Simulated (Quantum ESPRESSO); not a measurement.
**Convergence series on TiAl (P1, 2 atoms in the cell)**

```
CELL_PARAMETERS angstrom
      2.81075     0.00000     0.00000
      0.00000     2.81075     0.00000
      0.00000     0.00000     4.06642
ATOMIC_POSITIONS crystal
  Ti 0.50567 0.49895 0.49752
  Al 0.99433 0.00105 0.00248
```

Level of theory: PBE, GBRV 1.5 ultrasoft (PBE) pseudopotentials (plane waves; Quantum ESPRESSO).

The starting cell comes from a database of computed structures (which also holds hypothetical and non-ambient phases and stackings), without a prior relaxation at this level. Its atoms were displaced at random from the sites of space group no. 123. Spin polarisation is off.

Held fixed: ecutwfc = 50 Ry; ecutrho = 400 Ry; occupations = smearing; smearing = fd; degauss = 0.0073499 Ry; potentials = {Ti: ti_pbe_v1.4.uspp.F.UPF, Al: al_pbe_v1.uspp.F.UPF}; K_POINTS = automatic 8 8 6 1 1 1.

ΔF is the free energy per atom less that of the last row (7.3e-14 Ry).

The series runs over conv_thr = 0.0073 Ry; 0.00073 Ry; 7.3e-05 Ry; 7.3e-06 Ry; 7.3e-07 Ry; 7.3e-08 Ry; 7.3e-10 Ry; 1e-10 Ry; 7.3e-12 Ry; 7.3e-14 Ry.

### Question
From which setting on does the energy stay within 10 meV/atom of the last one?

### Answer
From conv_thr = 0.00073 Ry on; the one before it is off by 14 meV/atom.

### Question
From which setting on does the largest force stay within 0.02 eV/Å of the last one?

### Answer
From conv_thr = 0.00073 Ry on; the one before it is off by 0.029 eV/Å. The value it settles on is 0.189 eV/Å at this level of theory and with the other settings as held.

| conv_thr | ΔF (meV/atom) | pressure (GPa) | largest force (eV/Å) | iterations |
|---|---|---|---|---|
| 0.0073 Ry | 13.9 | -32.53 | 0.218 | 4 |
| 0.00073 Ry | 0.55 | 7.89 | 0.178 | 5 |
| 7.3e-05 Ry | 0.10 | 4.12 | 0.197 | 6 |
| 7.3e-06 Ry | 0.00 | 1.77 | 0.187 | 7 |
| 7.3e-07 Ry | 0.00 | 1.77 | 0.187 | 7 |
| 7.3e-08 Ry | 0.00 | 1.30 | 0.189 | 8 |
| 7.3e-10 Ry | 0.00 | 1.23 | 0.189 | 10 |
| 1e-10 Ry | 0.00 | 1.23 | 0.189 | 10 |
| 7.3e-12 Ry | 0.00 | 1.24 | 0.189 | 12 |
| 7.3e-14 Ry | 0.00 | 1.24 | 0.189 | 14 |
